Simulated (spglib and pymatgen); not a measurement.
## Pr₃AlC: a form to analyse

Space group Pm-3m (No. 221); a = 5.137 Å, b = 5.137 Å, c = 5.137 Å, α = 90.00°, β = 90.00°, γ = 90.00°

```json
[
 {"atom": "Pr", "site": "3c", "symmetry": "4/mm.m", "x": "0.0000", "y": "0.5000", "z": "0.5000"},
 {"atom": "Al", "site": "1a", "symmetry": "m-3m", "x": "0.0000", "y": "0.0000", "z": "0.0000"},
 {"atom": "C", "site": "1b", "symmetry": "m-3m", "x": "0.5000", "y": "0.5000", "z": "0.5000"}
]
```

Problem. List the spots of the zero-order Laue zone for the beam along [112].

Solution. one of each Friedel pair, out to 0.89 1/Å (kinematic intensities, thin crystal, no double diffraction; above 0.5 % of the strongest):

| hkl | g (1/Å) | d (Å) | I (%) |
|---|---|---|---|
| 1 -1 0 | 0.275 | 3.633 | 2.5 |
| 1 1 -1 | 0.337 | 2.966 | 100 |
| 2 0 -1 | 0.435 | 2.297 | 5.2 |
| 0 2 -1 | 0.435 | 2.297 | 5.2 |
| 2 -2 0 | 0.551 | 1.816 | 53 |
| 3 -1 -1 | 0.646 | 1.549 | 30 |
| 1 -3 1 | 0.646 | 1.549 | 30 |
| 2 2 -2 | 0.674 | 1.483 | 35 |
| 3 1 -2 | 0.728 | 1.373 | 0.7 |
| 1 3 -2 | 0.728 | 1.373 | 0.7 |
| 3 -3 0 | 0.826 | 1.211 | 0.6 |
| 4 0 -2 | 0.871 | 1.149 | 19 |
| 0 4 -2 | 0.871 | 1.149 | 19 |
| 4 -2 -1 | 0.892 | 1.121 | 1.2 |
| 2 -4 1 | 0.892 | 1.121 | 1.2 |

The structure is the DFT-relaxed one (GGA, GGA+U or r2SCAN) of Materials Project entry mp-10039. Worked out with spglib and pymatgen to 0.01 Å.
